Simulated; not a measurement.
**TeMoO (2H monolayer (Janus)): the G0W0 gap against the k mesh**

Wanted: mesh convergence of the gap correction in TeMoO (2H monolayer (Janus)).

Program: an electronic-structure code. Level of theory: G0W0 on PBEsol, plane waves, PAW; PAW set soft_1. Results are calculated unless marked as measured.

### Step 1. Set-up

The cell holds 3 atoms: 1 Mo, 1 O and 1 Te. Its edges and angles: a = 3.151 Å, b = 3.151 Å, c = 29.200 Å, α = 90.0°, β = 90.0°, γ = 120.0°. Vacuum lies along c.

Coordinates:

```cif
data_structure
_symmetry_space_group_name_H-M 'P 1'
_symmetry_Int_Tables_number 1
_cell_length_a 3.1505
_cell_length_b 3.1505
_cell_length_c 29.2000
_cell_angle_alpha 90.000
_cell_angle_beta 90.000
_cell_angle_gamma 120.000
_cell_volume 251.01
loop_
_atom_site_label
_atom_site_type_symbol
_atom_site_fract_x
_atom_site_fract_y
_atom_site_fract_z
_atom_site_occupancy
Mo1 Mo 0.33333 0.66667 0.51583 1
O2 O 0.66667 0.33333 0.55134 1
Te3 Te 0.66667 0.33333 0.44866 1
```

The structure was relaxed with PBEsol. The runs that relaxed it are not among those shown. Spin-orbit coupling is left out unless a step names it. The Coulomb interaction is cut off across the vacuum.

### Step 2. The 3×3×1 mesh

G0W0 replaces the xc potential by the self-energy, built once from these orbitals. Only a window of levels is corrected, while the sums run over the empty bands that the input names. This step takes PAW set soft_1 files.

Input file input.yaml:

```yaml
crystal:
  lattice:
    - [3.150544193, 0.0, 0.0]
    - [-1.5752720965, 2.7284513069, 0.0]
    - [0.0, 0.0, 29.2]
  atoms:
    - { symbol: Mo, position: [0.3333333333, 0.6666666667, 0.515828561] }
    - { symbol: O, position: [0.6666666667, 0.3333333333, 0.551341808] }
    - { symbol: Te, position: [0.6666666667, 0.3333333333, 0.448658192] }
  periodic: [true, true, false]
kpoints:
  mp_grid: { grid: [3, 3, 1] }
hamiltonian:
  xc: pbesol
  pseudopotentials: { kind: paw, paw: { folder: soft_1 }, xc_functional: pbe }
scf:
  occupations: { method: fixed }
gw:
  n_empty_bands: 226
  ecut_chi: 54.0
  qp_bands: [v2, c2]
  qp_kpoints: band_edges
  screening: { model: contour_deformation }
```

Run with:

```bash
$ dft run input.yaml --threads 8 --pin off --max-ram 17510MiB --backend cpu --events-out ev --progress --plain --runs-dir out
```

Numbers of over 12 decimals in the logs are rounded to 6 here.

What it wrote:

```text
Engine: dft, aarch64-unknown-linux-gnu
Pseudopotentials: kind: paw
Pseudopotential: Mo, paw, valence charge 14, recommended cutoff 420 eV (normal), soft_1/Mo.paw
Pseudopotential: O, paw, valence charge 6, recommended cutoff 420 eV (normal), soft_1/O.paw
Pseudopotential: Te, paw, valence charge 16, recommended cutoff 420 eV (normal), soft_1/Te.paw
Functional definition: PBEsol
  exchange = pbesol_x
  correlation = pbesol_c
Crystal: 3 atoms, lattice volume = 251.006 Å³
Basis set: ecut = 420 eV, 4837 PW (Γ)
Bands: 22, of which v1, the nominal top of the filled ones, is band 18 counted from 1 (17 counted from 0)
Symmetry: 6 space group operations
Space group: P3m1 (ITA 156), of the structure as read, at distance tolerance 6.3e-5 Å
k-points: 3 of 9 (time reversal used)
Non-local potential: Mo, projectors of the file, l = 0: 3, l = 1: 2, l = 2: 2, l = 3: 1
Non-local potential: O, projectors of the file, l = 0: 2, l = 1: 2, l = 2: 1
Non-local potential: Te, projectors of the file, l = 0: 2, l = 1: 2, l = 2: 2, l = 3: 1
PAW form: soft (Blöchl's): semilocal exchange-correlation on the pseudo side does not see the compensation charge
PAW frozen core: Mo, regenerated for the run's functional, and the local potential with it (the file was generated under x = pbe(κ = 0.804, μ = 0.219515), c = pbe(β = 0.066725))
PAW frozen core: O, regenerated for the run's functional, and the local potential with it (the file was generated under x = pbe(κ = 0.804, μ = 0.219515), c = pbe(β = 0.066725))
PAW frozen core: Te, regenerated for the run's functional, and the local potential with it (the file was generated under x = pbe(κ = 0.804, μ = 0.219515), c = pbe(β = 0.066725))
PAW one-centre angular grid: Mo, 590 points (default); XC on 64 Gauss nodes
PAW one-centre angular grid: O, 110 points (default); XC on 64 Gauss nodes
PAW one-centre angular grid: Te, 590 points (default); XC on 64 Gauss nodes
Initial density: superposition of atomic densities (neutral atoms: chi_scale 0, normalization atom)
Initial wavefunctions: pseudopotential atomic-orbital guess
Functional: x = pbesol(κ = 0.804, μ = 0.123457), c = pbesol(β = 0.046)
SCF iter   1: F=—  HF=-12362.655816 eV  |F-HF|=—  |Δ(HF+E_count)|=         —  Δρ=5.95e-2  dr2=1.26e1  ethr=3.10e-3  ⟨swp⟩=7.7  Hψ=380  notcnv=0  defer=6
preconditioner: auto → Resta (q_TF=auto, 1.974 Å⁻¹)  ε∞=2.2  [insulator: Δε(μ)=1.648 eV  Ē_g=8.393 eV  n_scr=18 (ndim 8)  ℏωp=9.4 eV  f_vac=0.764  ε∞_Penn≈2.2  vacuum switching on, ρ_ref=5.1e-3 e/Å³]
SCF iter   2: F=—  HF=-12361.832587 eV  |F-HF|=—  |Δ(HF+E_count)|=   8.23e-1  Δρ=7.26e-2  dr2=2.31e1  ethr=3.10e-3  ⟨swp⟩=6.0  Hψ=235  notcnv=0  defer=5
SCF iter   3: F=—  HF=-12360.038637 eV  |F-HF|=—  |Δ(HF+E_count)|=    1.79e0  Δρ=1.36e-2  dr2=1.75e0  ethr=3.10e-3  ⟨swp⟩=5.3  Hψ=179  notcnv=0  defer=6
SCF iter   4: F=—  HF=-12359.887987 eV  |F-HF|=—  |Δ(HF+E_count)|=   1.51e-1  Δρ=1.05e-2  dr2=3.17e-1  ethr=3.10e-3  ⟨swp⟩=2.7  Hψ=99  notcnv=0  defer=6
SCF iter   5: F=—  HF=-12359.848292 eV  |F-HF|=—  |Δ(HF+E_count)|=   3.97e-2  Δρ=6.69e-3  dr2=1.26e-1  ethr=8.80e-4  ⟨swp⟩=3.3  Hψ=128  notcnv=0  defer=6
SCF iter   6: F=—  HF=-12359.834044 eV  |F-HF|=—  |Δ(HF+E_count)|=   1.42e-2  Δρ=2.59e-3  dr2=1.74e-2  ethr=3.51e-4  ⟨swp⟩=2.3  Hψ=108  notcnv=0  defer=6
SCF iter   7: F=—  HF=-12359.834504 eV  |F-HF|=—  |Δ(HF+E_count)|=   4.59e-4  Δρ=7.74e-4  dr2=1.22e-3  ethr=4.84e-5  ⟨swp⟩=3.7  Hψ=142  notcnv=0  defer=6
SCF iter   8: F=—  HF=-12359.834227 eV  |F-HF|=—  |Δ(HF+E_count)|=   2.76e-4  Δρ=1.75e-4  dr2=1.45e-4  ethr=3.38e-6  ⟨swp⟩=4.3  Hψ=177  notcnv=0  defer=6
SCF iter   9: F=—  HF=-12359.834216 eV  |F-HF|=—  |Δ(HF+E_count)|=   1.16e-5  Δρ=9.55e-5  dr2=8.70e-5  ethr=4.03e-7  ⟨swp⟩=2.3  Hψ=103  notcnv=0  defer=6
SCF iter  10: F=—  HF=-12359.834205 eV  |F-HF|=—  |Δ(HF+E_count)|=   1.08e-5  Δρ=2.76e-5  dr2=7.81e-6  ethr=2.42e-7  ⟨swp⟩=2.0  Hψ=98  notcnv=0  defer=6
SCF iter  11: F=—  HF=-12359.834204 eV  |F-HF|=—  |Δ(HF+E_count)|=   9.72e-7  Δρ=8.23e-6  dr2=2.23e-7  ethr=2.17e-8  ⟨swp⟩=3.0  Hψ=97  notcnv=0  defer=6
SCF iter  12: F=-12359.834204 eV  HF=-12359.834204 eV  |F-HF|=3.82e-8  |Δ(HF+E_count)|=   4.40e-8  Δρ=2.57e-6  dr2=4.31e-8  ethr=2.78e-10  ⟨swp⟩=13.7  Hψ=436  notcnv=0
SCF 1 converged in 12 iterations: F = -12359.834204 eV  dr2 = 4.31e-8
[...]
NSCF: frozen V_eff on 3 k-points
G₀W₀ screening: q 1/3
[... further progress lines ...]
NSCF: frozen V_eff on 1 k-points
NSCF: frozen V_eff on 1 k-points
SCF converged after 12 iterations
Free energy (F): -12359.834204 eV
Harris-Foulkes:  -12359.834204 eV  (|F-HF|=3.82e-8)
Internal energy: -12359.834204 eV  (E = F + TS)
E sigma→0 (E₀):  -12359.834204 eV
Fermi energy:    -4.639795 eV
--- Per-component energies (eV) ---
  E_band       = -1007.353028
  E_kinetic    = 762.721704
  E_local      = -82013.761964  (includes V_loc(G=0)·N_el)
  E_nonlocal   = 271.825623
  E_hartree    = 40491.775334
  E_xc         = -367.563610
  E_vxc        = -411.957964  (∫ρ·V_xc dr)
  E_paw        = -7904.360403  (= ΣΔE_a)
  E_vpaw       = -599.719323  (= ΣTr[D̂ρ^β])
  E_aug_tail   = 0.000904  (compensation charges beyond the density's cutoff)
  E_ewald      = 36398.908809
  E_core_change = 0.619399  (= ΣΔE_core)
  E_smearing   = -0.000000  (= −TS)
  E_closure    = 0.000000  (closes the sum)
  Σ components = -12359.834204   (vs F -12359.834204, Δ=0.00e0)
--- Band table (eV) ---
  k-point 0: bands = [... 14 lower, -9.1913, -6.0156, -6.0156, -4.6398, -2.7735 (-2.7735°), -2.7735 (-2.7735°), -2.1570, -0.9845]
  k-point 1: bands = [... 14 lower, -9.4751, -8.0963, -6.3238, -5.9308, -4.2021, -3.0698, -2.2776, -1.3720]
  k-point 2: bands = [... 14 lower, -9.5403, -9.1427, -7.5590, -6.0931, -4.3736, -3.4039, -1.9967, -1.5896]
  ° read free of the cell's end (the report's vacuum.weakly_bound_levels)
--- G₀W₀: contour deformation, 8 samples at zero and on the imaginary axis and 1 off it, 9 q-points, 226 empty bands' worth ---
  eigenvalues of the whole cell's RPA ε∞ on this k-mesh (on a slab, of 1 + 4πα/V) = 1.1643, 4.5266, 4.5266; static W/v taken at q = 0 is 0.425992
  gw.qp_kpoints: band_edges: 3 of 3 stored k-points solved, in 1 pass; an edge of the gap read off the rows below is read off those points alone
    ik  band        ε_KS         Σx   Σc(E_QP)       V_xc       Z   E_QP_lin       E_QP  E_QP is
     0    17     -6.0156   -20.9617     1.3993   -19.9656  0.6870    -5.6188    -5.6124  root
     0    18     -4.6398   -21.0599     1.6984   -19.6056  0.6735    -4.3949    -4.3956  root
     0    19     -2.7735   -16.2936    -4.2704   -21.5087  0.6702    -1.8018    -1.8289  root
     0    20     -2.7735   -16.2936    -4.2704   -21.5087  0.6702    -1.8018    -1.8289  root
     1    17     -6.3238   -19.5249     1.5546   -18.2678  0.6958    -6.0284    -6.0263  root
     1    18     -5.9308   -20.4894     1.8896   -18.8517  0.6815    -5.6818    -5.6789  root
     1    19     -4.2021   -14.4277    -3.7218   -18.9009  0.6844    -3.4433    -3.4508  root
     1    20     -3.0698   -15.5874    -4.1192   -20.5947  0.6871    -2.1471    -2.1816  root
     2    17     -7.5590   -21.0377     3.0365   -18.1326  0.6836    -7.4282    -7.4275  root
     2    18     -6.0931   -18.9357     1.1414   -18.0975  0.6908    -5.7951    -5.7900  root
     2    19     -4.3736   -15.0871    -4.1679   -20.1078  0.6554    -3.5293    -3.5208  root
     2    20     -3.4039   -15.0797    -3.7446   -19.6238  0.6966    -2.5726    -2.6045  root
```

The job ended after 13 s (8 threads of Arm Neoverse V1, shared host; peak memory 1.3 GiB).

Reading the cycles: dr2 is the Hartree energy of the density residual (eV), the measure of convergence; HF is the Harris–Foulkes estimate of the energy, which meets the free energy F at convergence.

This step gave:

```yaml
bands_summed: 244
plane_waves_in_the_screening_matrix: 197
q_points_in_the_mesh: 9
g0w0_gap_on_the_mesh: 0.8748 eV
k_of_the_valence_top: 0, 0, 0
k_of_the_conduction_bottom: 0.3333, 0.3333, 0
starting_gap_on_the_mesh: 0.2662 eV
z_at_the_valence_top: 0.6735
z_at_the_conduction_bottom: 0.6554
least_direct_g0w0_gap_on_the_computed_points: 2.228 eV
```

The gap on the mesh goes from 0.27 eV to 0.87 eV, a correction of +0.61 eV. Between the two edge states, bare exchange in place of the xc potential would open the gap by 6.48 eV, and correlation takes back 5.87 eV.

### Step 3. The 6×6×1 mesh

Only the mesh changes. It samples the long-range screening, which converges on its own terms.

Edit input.yaml of step 2 so:

```diff
@@ -11,3 +11,3 @@
 kpoints:
-  mp_grid: { grid: [3, 3, 1] }
+  mp_grid: { grid: [6, 6, 1] }
 hamiltonian:
```

What it wrote:

```text
[...]
Crystal: 3 atoms, lattice volume = 251.006 Å³
Basis set: ecut = 420 eV, 4837 PW (Γ)
Bands: 22, of which v1, the nominal top of the filled ones, is band 18 counted from 1 (17 counted from 0)
Symmetry: 6 space group operations
[...]
k-points: 7 of 36 (time reversal used)
[...]
SCF iter   1: F=—  HF=-12362.638356 eV  |F-HF|=—  |Δ(HF+E_count)|=         —  Δρ=6.06e-2  dr2=1.27e1  ethr=3.10e-3  ⟨swp⟩=7.7  Hψ=910  notcnv=0  defer=14
[...]
SCF iter  11: F=-12359.726424 eV  HF=-12359.726424 eV  |F-HF|=2.79e-8  |Δ(HF+E_count)|=   4.34e-7  Δρ=5.07e-6  dr2=6.54e-8  ethr=2.78e-10  ⟨swp⟩=12.9  Hψ=1242  notcnv=0
SCF 1 converged in 11 iterations: F = -12359.726424 eV  dr2 = 6.54e-8
[...]
NSCF: frozen V_eff on 7 k-points
G₀W₀ screening: q 1/7
[... further progress lines ...]
SCF converged after 11 iterations
Free energy (F): -12359.726424 eV
[...]
0    17     -6.0699   -20.7573     1.1197   -20.0258  0.6905    -5.6869    -5.6817  root
     0    18     -4.6709   -20.6696     1.3175   -19.6122  0.6847    -4.4117    -4.4108  root
     0    19     -2.8090   -16.5908    -4.0322   -21.5466  0.6799    -1.8370    -1.8854  root
     0    20     -2.8090   -16.5908    -4.0322   -21.5466  0.6799    -1.8370    -1.8854  root
     1    17     -6.2962   -20.1575     1.1149   -19.3875  0.6955    -5.9551    -5.9513  root
     1    18     -5.1265   -21.3323     1.6035   -20.0236  0.6843    -4.8342    -4.8318  root
     1    19     -3.2012   -14.0417    -3.7080   -18.5790  0.7104    -2.3470    -2.3719  root
     1    20     -2.6663   -16.5457    -3.9731   -21.4224  0.6780    -1.7183    -1.7627  root
[...]
6    17     -7.5352   -21.0433     2.9369   -18.1617  0.6886    -7.4802    -7.4799  root
     6    18     -6.1675   -18.7709     0.9058   -18.1630  0.6894    -5.8734    -5.8695  root
     6    19     -4.4204   -15.4509    -3.8353   -20.1507  0.6812    -3.5216    -3.5559  root
     6    20     -3.4251   -15.1320    -3.6360   -19.6147  0.6963    -2.5479    -2.5784  root
[key lines of the parts left out:]
Fermi energy:    -4.670941 eV
```

Run time: 42 s. Hardware: 8 threads; peak memory 2.7 GiB; 5.1 min of CPU time.

Numbers from this step:

```yaml
bands_summed: 244
plane_waves_in_the_screening_matrix: 197
q_points_in_the_mesh: 36
g0w0_gap_on_the_mesh: 0.8549 eV
k_of_the_valence_top: 0, 0, 0
k_of_the_conduction_bottom: 0.3333, 0.3333, 0
starting_gap_on_the_mesh: 0.2505 eV
z_at_the_valence_top: 0.6847
z_at_the_conduction_bottom: 0.6812
least_direct_g0w0_gap_on_the_computed_points: 2.055 eV
```

Against the run with 3×3×1 mesh, 226 empty bands, screening to 54 eV, PAW set soft_1 files, the gap moves by −0.020 eV.

### Step 4. The 9×9×1 mesh

Edit input.yaml of step 3 so:

```diff
@@ -11,3 +11,3 @@
 kpoints:
-  mp_grid: { grid: [6, 6, 1] }
+  mp_grid: { grid: [9, 9, 1] }
 hamiltonian:
```

What it wrote:

```text
[...]
Crystal: 3 atoms, lattice volume = 251.006 Å³
Basis set: ecut = 420 eV, 4837 PW (Γ)
Bands: 22, of which v1, the nominal top of the filled ones, is band 18 counted from 1 (17 counted from 0)
Symmetry: 6 space group operations
[...]
k-points: 12 of 81 (time reversal used)
[...]
1    20     -2.6937   -16.7313    -4.0374   -21.6698  0.6819    -1.7250    -1.7926  root
[...]
11    17     -7.5339   -21.0537     2.9414   -18.1640  0.6848    -7.4824    -7.4822  root
    11    18     -6.1670   -18.7526     0.8884   -18.1633  0.6888    -5.8710    -5.8678  root
    11    19     -4.4209   -15.4603    -3.8401   -20.1501  0.6795    -3.5253    -3.5711  root
    11    20     -3.4246   -15.1328    -3.6420   -19.6150  0.6931    -2.5469    -2.5845  root
[key lines of the parts left out:]
SCF converged after 13 iterations
Free energy (F): -12359.724900 eV
Fermi energy:    -4.669880 eV
```

Wall time 2.3 min (8 threads); peak memory 2.8 GiB; 17 min of CPU time.

Numbers from this step:

```
bands summed                                 : 244
plane waves in the screening matrix          : 197
G0W0 gap on the mesh                         : 0.8385 eV
k of the valence top                         : 0, 0, 0
k of the conduction bottom                   : 0.3333, 0.3333, 0
starting gap on the mesh                     : 0.2490 eV
least direct G0W0 gap on the computed points : 1.793 eV
```

Against the run with 6×6×1 mesh, 226 empty bands, screening to 54 eV, PAW set soft_1 files, the gap moves by −0.016 eV.

### Step 5. The meshes together

Times are wall times on 8 threads of Arm Neoverse V1, shared host, good to a factor of about two.

| mesh | points | irreducible | start (eV) | G0W0 (eV) | shift (eV) | mean of 1 + 4πα/V (set by the cell height) | time |
| --- | --- | --- | --- | --- | --- | --- | --- |
| 3×3×1 | 9 | 3 | 0.266 | 0.875 | +0.609 | 3.41 | 13 s |
| 6×6×1 | 36 | 7 | 0.251 | 0.855 | +0.604 | 3.71 | 42 s |
| 9×9×1 | 81 | 12 | 0.249 | 0.839 | +0.590 | 3.82 | 2.3 min |

### Step 6. Outcome

```json
{"3×3×1": "0.875 eV (shift +0.609)", "6×6×1": "0.855 eV (shift +0.604)", "9×9×1": "0.839 eV (shift +0.590)", "settings": "PBEsol start, 226 empty bands, 54 eV"}
```

What this shows: The shift is +0.61 eV on 3×3×1 and +0.59 eV on 9×9×1; the last step moves it by −0.015 eV. The mean of 1 + 4πα/V (set by the cell height) ranges from 3.41 to 3.82 and ends at 3.82. From 9 to 81 points the time grows 10-fold. Bands and cutoff are modest here, so the values stand off the basis limit. The mesh in the plane is coarse for a sheet; gap and any exciton binding can still move on denser ones. The many-body steps are scalar-relativistic: spin-orbit coupling is not in them.

[Paths, hosts, dates, memory and timing lines, banners, echoed tables and standing remarks are left out of the program output.]

[Logs are printed without paths, hosts, clocks, repeated set-up lines and the standing remarks that a program may print on its own settings, such as how far it seeks lower states.]

[Runs of the session that timed out or met a known fault of the program may be left out.]

[Cells called generated may have been cut or substituted from an entry of the Crystallography Open Database or the Materials Project.]

[Hosts, paths, dates, database ids (printed as entryN), source tags and the programs' standing remarks are cut or masked in the printed files.]
